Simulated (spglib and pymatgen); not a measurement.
```
CELL_PARAMETERS angstrom
      0.00000     4.24001     4.24001
      4.24001     0.00000     4.24001
      4.24001     4.24001     0.00000
ATOMIC_POSITIONS crystal
  Fe 0.62500 0.12500 0.12500
  Fe 0.12500 0.12500 0.62500
  Fe 0.12500 0.62500 0.12500
  Fe 0.12500 0.12500 0.12500
  Ni 0.50000 0.50000 0.50000
  Ni 0.75000 0.75000 0.75000
  O  0.90227 0.36591 0.36591
  O  0.88409 0.88409 0.34773
  O  0.36591 0.90227 0.36591
  O  0.88409 0.88409 0.88409
  O  0.36591 0.36591 0.36591
  O  0.88409 0.34773 0.88409
  O  0.36591 0.36591 0.90227
  O  0.34773 0.88409 0.88409
```

Give the reciprocal lattice vectors (with 2π) and the volume of the Brillouin zone.

rows in 1/Å:
```
-0.7409   0.7409   0.7409
 0.7409  -0.7409   0.7409
 0.7409   0.7409  -0.7409
```

Zone volume 1.627 Å⁻³.

How many irreducible k-points remain of a Γ-centred 5×5×5 mesh, with time reversal?

10 of 125.

The structure is the DFT-relaxed one (GGA, GGA+U or r2SCAN) of Materials Project entry mp-22684. By spglib and pymatgen, symprec 0.01 Å.
